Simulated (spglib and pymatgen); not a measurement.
```cif
data_AuNb6Os
_chemical_formula_sum 'Nb6 Os1 Au1'
_space_group_name_H-M_alt 'Pm-3'
_space_group_IT_number 200
_space_group_name_Hall '-P 2 2 3'
_cell_length_a 5.20204
_cell_length_b 5.20204
_cell_length_c 5.20204
_cell_angle_alpha 90.000
_cell_angle_beta 90.000
_cell_angle_gamma 90.000
loop_
_atom_site_label
_atom_site_type_symbol
_atom_site_symmetry_multiplicity
_atom_site_Wyckoff_symbol
_atom_site_fract_x
_atom_site_fract_y
_atom_site_fract_z
_atom_site_occupancy
Nb1 Nb 6 f 0.00000 0.50000 0.24501 1
Os1 Os 1 a 0.00000 0.00000 0.00000 1
Au1 Au 1 b 0.50000 0.50000 0.50000 1
```

Task: Describe the stacking of atomic layers parallel to (111) and the surface mesh of an ideal cut.

Result: Surface mesh 7.357 Å × 7.357 Å, angle 120.0°, area 46.87 Å². The stacking repeats (up to a lateral shift) every 3.003 Å. Layers (atoms within 0.1 Å grouped), per mesh:

```csv
layer,height (Å),atoms,gap to next (Å)
1,0.00,Nb3,0.74
2,0.74,Au,0.74
3,1.47,Nb3,0.77
4,2.24,Os,0.77
```

The structure is the DFT-relaxed one (GGA, GGA+U or r2SCAN) of Materials Project entry mp-1220409. Analysis: spglib and pymatgen, 0.01 Å.
